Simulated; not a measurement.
Worked sum: formation energy of TiCl3 (R-3) from the elements

This concerns the formation energy of TiCl3 (R-3) from the elements. Reaction: Ti (hcp) + 3/2 Cl2 (gas) → TiCl3 (R-3). Negative: the products are lower in energy. The value is per atom of the solid.

TiCl3 (R-3), 8 atoms in the cell; metallic (partly filled levels) with PBE; spin state with PBE: parallel moments, net moment 2.0 μB a cell. Conventional cell: a = 5.955 Å, b = 5.955 Å, c = 17.616 Å, α = 90.00°, β = 90.00°, γ = 120.00°.

Setting: static, neutral cells (PAW) whose structures rest at the PBE+D3(BJ) level. The program runs with its default PAW set. Space groups of crystals are read within 0.01 Å. Spin states are those reached from the starting moments, not proven ground states. Where moments are parallel, another order may lie lower.

Total energies of the cells in eV, at zero smearing width. They compare only within one column; the weights balance every element.

```
cell         atoms  weight    PBE+D3(BJ)
-----------  -----  ------  ------------
TiCl3 (R-3)      8      +1  -11491.04197
Ti (hcp)         2      −1   -5000.56713
Cl2 (gas)        2      −3   -2158.91685
```

PBE+D3(BJ): (-11491.04197) − (-5000.56713) − 3 × (-2158.91685) = -13.724 eV; dividing by 8 atoms gives -1.72 eV/atom.

What follows from the PBE+D3(BJ) value: A formula unit of TiCl3 has 4 atoms, so it forms with -1.7155 × 4 = -6.862 eV, or -662.1 kJ/mol at 96.485 kJ/mol per eV.
